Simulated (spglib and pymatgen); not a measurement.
The cell below is in an arbitrary setting: basis, origin, orientation and order of atoms are not standard.

```cif
data_Co2Dy2Si4
_chemical_formula_sum 'Co2 Dy2 Si4'
_space_group_name_H-M_alt 'P 1'
_space_group_IT_number 1
_cell_length_a 16.64956
_cell_length_b 9.21944
_cell_length_c 9.21945
_cell_angle_alpha 57.379
_cell_angle_beta 17.507
_cell_angle_gamma 41.340
loop_
_space_group_symop_operation_xyz
  'x, y, z'
loop_
_atom_site_label
_atom_site_type_symbol
_atom_site_fract_x
_atom_site_fract_y
_atom_site_fract_z
_atom_site_occupancy
Co1 Co 0.36542 0.20536 0.84030 1
Co2 Co 0.86542 0.34698 0.98192 1
Dy1 Dy 0.36542 0.41779 0.05273 1
Dy2 Dy 0.86542 0.13455 0.76949 1
Si1 Si 0.36542 0.77635 0.41129 1
Si2 Si 0.86542 0.77599 0.41093 1
Si3 Si 0.86542 0.48309 0.11803 1
Si4 Si 0.36542 0.06925 0.70419 1
```

**Question.** Determine the space group and list the independent atoms.

**Answer.** Orthorhombic, point group mmm, Pearson symbol oS16; the primitive cell holds 8 atoms. Sites, in one of the equivalent choices of origin:

Space group Cmcm (No. 63); a = 4.009 Å, b = 16.175 Å, c = 3.946 Å, α = β = γ = 90.00°

```
atom  site  symmetry       x       y       z
----  ----  --------  ------  ------  ------
Dy      4c       m2m  0.0000  0.1084  0.7500
Co      4c       m2m  0.0000  0.6792  0.2500
Si      4c       m2m  0.0000  0.2502  0.2500
Si      4c       m2m  0.0000  0.5431  0.2500
```

Coordinates from mp-8742 of the Materials Project (computed, not measured). Worked out with spglib and pymatgen to 0.01 Å.
